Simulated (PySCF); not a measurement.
Gas-phase reaction: B2O3 + H → BO + HBO2

Computed with PySCF and rigid-rotor harmonic-oscillator thermochemistry at 1 bar. The comparison is the NASA 1993 polynomial table, which mixes measured and estimated data. After a fit of one offset per element over all species, the range-separated, M06-2X, PBE0/def2-QZVP and CCSD(T)/def2-TZVPP enthalpies, where run, lie to one side of the table for BO (+18 kJ/mol): a fault of the table's entry, another state or a shared error of the levels is possible; this was not checked at source. † marks an energy on the PBE0/def2-TZVP geometry and frequencies; other levels use their own. 6-31G* has spherical d functions here. Open shells (unrestricted): H (multiplicity 2), BO (multiplicity 2); the rest are closed-shell singlets. B3LYP is the form with VWN-RPA correlation. For this reaction the table lies outside the span of B3LYP, CCSD(T), M06-2X, MP2, PBE0, r2SCAN, ωB97M-V, ωB97X-V in their largest bases here; which side is off was not settled. The harmonic model lacks anharmonicity and excited electronic states, which grow with temperature; levels with a mode under 35 cm⁻¹ are left out. Soft modes under 120 cm⁻¹ make the harmonic entropy rough for B2O3. The table's entry may be an old estimate for B2O3, BO, HBO2 (not checked at source).

log10 K (1 bar standard state):

```json
[
 {"T (K)": "500", "table": "-3.8", "B3LYP/6-31G*": "-9.1", "B3LYP/def2-TZVP†": "-6.4", "BLYP/def2-TZVP†": "-6.1"},
 {"T (K)": "600", "table": "-2.8", "B3LYP/6-31G*": "-7.3", "B3LYP/def2-TZVP†": "-5.0", "BLYP/def2-TZVP†": "-4.7"},
 {"T (K)": "1200", "table": "-0.8", "B3LYP/6-31G*": "-2.8", "B3LYP/def2-TZVP†": "-1.7", "BLYP/def2-TZVP†": "-1.5"},
 {"T (K)": "1400", "table": "-0.5", "B3LYP/6-31G*": "-2.2", "B3LYP/def2-TZVP†": "-1.2", "BLYP/def2-TZVP†": "-1.1"},
 {"T (K)": "1600", "table": "-0.3", "B3LYP/6-31G*": "-1.8", "B3LYP/def2-TZVP†": "-0.9", "BLYP/def2-TZVP†": "-0.8"}
]
```
Ten kJ in ΔG° is worth 1.04 decades in K at 500 K and 0.33 at 1600 K.
